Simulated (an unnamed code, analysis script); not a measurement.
Computed results, one entry a study.

```json
{"subject": "Energy of spin spirals in MnPt", "lattice_ang": [[2.83, 0.0, 0.0], [0.0, 2.83, 0.0], [0.0, 0.0, 3.66]], "atoms": [["Mn", 0.0, 0.0, 0.0], ["Pt", 0.5, 0.5, 0.5]], "method": "PBE, PAW set soft_2; spin spirals by the generalised Bloch theorem, no spin–orbit coupling (and 2 further levels or steps)", "program": "unnamed code and analysis script 1", "settings_of_one_run": "cutoff 420 eV, 16×16×12 k-mesh, Fermi-Dirac occupations, smearing width 0.05 eV, cone angle 90 °, wavevectors 12, starting moments 3.73 0 μB", "notes": "The fit misses by 1.9 % of the energy range, so the shells describe the path well, though few points can’t fix distant couplings.", "results": {"lowest_point_of_the_path": "q = (0.5, 0.5, 0), -346 meV a magnetic atom from q = 0", "highest_point": "0 meV a magnetic atom", "j_of_the_nearest_shell": "-41.7 meV", "mean_field_temperature": "1326 K", "monte_carlo_heat_capacity_peak": "845 K"}}
```

Wall times in the study that this comes from, which may hold more runs than are used here (unnamed code, MnPt, 2 atoms, cutoff 420 eV), on shared hosts:

| run | level | k-mesh | hardware | runs | wall time |
| --- | --- | --- | --- | --- | --- |
| SCF | PBE, spin-polarised | 10×10×8 | 1 thread of Arm Neoverse V2 | 1 | 10 s |
| SCF, from a saved state | PBE, spin-polarised | 14×14×11 | 2 threads of Arm Neoverse V2 | 1 | 5.4 s |
| SCF, from a saved state | PBE, spin spiral | 16×16×12 | 1 thread of Arm Neoverse V2 | 12 | 73 s to 6.3 min each |

Each time is that of one step. Some steps read the files of earlier runs, which need not all be listed here.

[Logs and program files are shortened in this print: banners, set-up blocks, solver, clock and traceback lines can be left out without a mark of their own.]

[Logs are printed without paths, hosts, clocks, repeated set-up lines and the standing remarks that a program may print on its own settings, such as how far it seeks lower states.]

[Hosts, paths, dates, database ids (printed as entryN), source tags and the programs' standing remarks are cut or masked in the printed files.]
